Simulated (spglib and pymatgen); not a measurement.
**YbGeIr: a form to analyse**

Space group Pnma (No. 62); a = 7.181 Å, b = 4.328 Å, c = 7.252 Å, α = β = γ = 90.00°

```tsv
atom	site	symmetry	x	y	z
Yb	4c	.m.	0.0030	0.2500	0.6820
Ge	4c	.m.	0.1987	0.2500	0.1113
Ir	4c	.m.	0.3479	0.2500	0.4311
```

Problem. Which reflections appear in the electron diffraction pattern down [211]?

Solution. one of each Friedel pair, out to 0.93 1/Å (kinematic intensities, thin crystal, no double diffraction; above 0.5 % of the strongest):

```csv
hkl,g (1/Å),d (Å),I (%)
0 1 -1,0.269,3.717,0.8
1 -1 -1,0.303,3.301,20
1 0 -2,0.309,3.237,1.1
1 1 -3,0.494,2.025,19
0 2 -2,0.538,1.858,1.6
2 -1 -3,0.550,1.819,14
2 -2 -2,0.606,1.650,50
2 0 -4,0.618,1.618,6.0
1 -3 1,0.720,1.388,6.7
1 2 -4,0.733,1.364,19
2 -3 -1,0.760,1.316,64
2 1 -5,0.779,1.284,5.1
0 3 -3,0.807,1.239,100
3 -2 -4,0.832,1.202,5.8
3 -1 -5,0.839,1.192,4.7
3 0 -6,0.927,1.079,0.5
```

Structure: Materials Project mp-568672, relaxed with DFT. By spglib and pymatgen, symprec 0.01 Å.
